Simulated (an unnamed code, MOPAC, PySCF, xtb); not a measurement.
Torsion C1–C2–C3–F4 in C3H7F (SMILES CCCF); at each angle all else is relaxed with GFN2-xTB, and the levels are single points there.
Geometry at 60° (charge 0, multiplicity 1):
| atom | x (Å) | y (Å) | z (Å) |
|---|---|---|---|
| C | -1.2628 | -0.2329 | -0.0490 |
| C | -0.0155 | 0.6428 | -0.0201 |
| C | 1.2509 | -0.1885 | 0.1297 |
| F | 1.3816 | -1.0660 | -0.9209 |
| H | -1.3664 | -0.7825 | 0.8843 |
| H | -2.1512 | 0.3767 | -0.1922 |
| H | -1.1974 | -0.9482 | -0.8650 |
| H | 0.0486 | 1.2155 | -0.9475 |
| H | -0.0592 | 1.3447 | 0.8141 |
| H | 1.2224 | -0.7994 | 1.0385 |
| H | 2.1490 | 0.4378 | 0.1281 |

On the grid 0° to 180°, 0° is the highest and 60° the lowest point at MP2/CBS(cc-pVTZ, cc-pVQZ) + ΔCCSD(T)/cc-pVTZ.

Cores are frozen in the correlated methods. Rows in 6-31G* carry no dispersion term and start afresh at each structure (6-31G* with six Cartesian d functions). The state that PM7 reach isn't checked; PM7 holds dispersion and hydrogen-bond terms.

Run with the unnamed code (Gaussian basis) for Hartree–Fock, density functionals and correlated methods; MOPAC for PM7 (differences of heats of formation); PySCF for 6-31G* rows, M06-2X, the dispersion terms; xtb for the GFN methods. Values without a source in brackets are computed.

```json
[
 {"level": "PM7", "energy at 0° less that at 60° (meV)": "99.6"},
 {"level": "GFN1-xTB", "energy at 0° less that at 60° (meV)": "102.4"},
 {"level": "HF/6-31G*", "energy at 0° less that at 60° (meV)": "203.2"},
 {"level": "HF/cc-pVDZ", "energy at 0° less that at 60° (meV)": "203.8"},
 {"level": "SVWN5/def2-TZVPP", "energy at 0° less that at 60° (meV)": "202.4"},
 {"level": "PBE-D3(BJ)/def2-TZVPP", "energy at 0° less that at 60° (meV)": "200.4"},
 {"level": "BLYP-D3(BJ)/def2-TZVPP", "energy at 0° less that at 60° (meV)": "200.6"},
 {"level": "M06-2X/def2-TZVPP", "energy at 0° less that at 60° (meV)": "___"},
 {"level": "MP2/cc-pVTZ", "energy at 0° less that at 60° (meV)": "___"}
]
```

### Question
Some entries are withheld; supply them.

### Answer

- M06-2X/def2-TZVPP, energy at 0° less that at 60° (meV): 194.9
- MP2/cc-pVTZ, energy at 0° less that at 60° (meV): 208.1

The unnamed code is a quantum-chemistry and plane-wave program.
